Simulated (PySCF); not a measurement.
Gas-phase reaction: Sb₂ + 3 C₂H₆ → 2 Sb(CH₃)₃

Method: PySCF energies plus ideal-gas RRHO corrections (1 bar). † marks an energy on the PBE0/def2-TZVP geometry and frequencies; other levels use their own. MP2 freezes the core. All species are closed-shell singlets. Sb: scalar-relativistic def2 core potential, no spin-orbit coupling. MP2 isn't extrapolated to the basis-set limit.

MP2/def2-SVP† gives ΔH°(298 K) = 161 kJ.

Task: What do ωB97X-V/def2-TZVP†, PBE0/def2-TZVP, PBE/def2-TZVP† give?

Result: ωB97X-V/def2-TZVP†: 2 kJ; PBE0/def2-TZVP: 54 kJ; PBE/def2-TZVP†: 62 kJ. For scale, ΔH°(298 K) is 161 kJ at this level, 10 kJ at ωB97M-V/def2-TZVP†, and runs from 2 to 178 kJ over the 15 levels computed.
